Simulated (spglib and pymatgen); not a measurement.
Space group F-43m (No. 216); a = b = c = 6.8597 Å, α = β = γ = 90.00°

```
atom  site  symmetry       x       y       z
----  ----  --------  ------  ------  ------
Tm      4c      -43m  0.2500  0.2500  0.2500
Ni     16e       .3m  0.8742  0.8742  0.8742
Au      4b      -43m  0.5000  0.5000  0.5000
```

In the conventional cell, repeated periodically, the Au atom at (0.5000, 0.5000, 0.5000) of the first cell is removed; no atom relaxes.

**Question.** Give the symmetry of the changed crystal and its independent sites.

**Answer.** Cubic, point group -43m (order 24, from 24), Pearson symbol cP23. Sites in one of the equivalent settings:

Space group P-43m (No. 215); a = b = c = 6.8597 Å, α = β = γ = 90.00°

| atom | site | symmetry | x | y | z |
|---|---|---|---|---|---|
| Tm | 4e | .3m | 0.2500 | 0.2500 | 0.2500 |
| Ni | 12i | ..m | 0.3742 | 0.3742 | 0.8742 |
| Ni | 4e | .3m | 0.8742 | 0.8742 | 0.8742 |
| Au | 3d | -42.m | 0.0000 | 0.0000 | 0.5000 |

Coordinates from mp-1077547 of the Materials Project (computed, not measured). By spglib and pymatgen, symprec 0.01 Å.
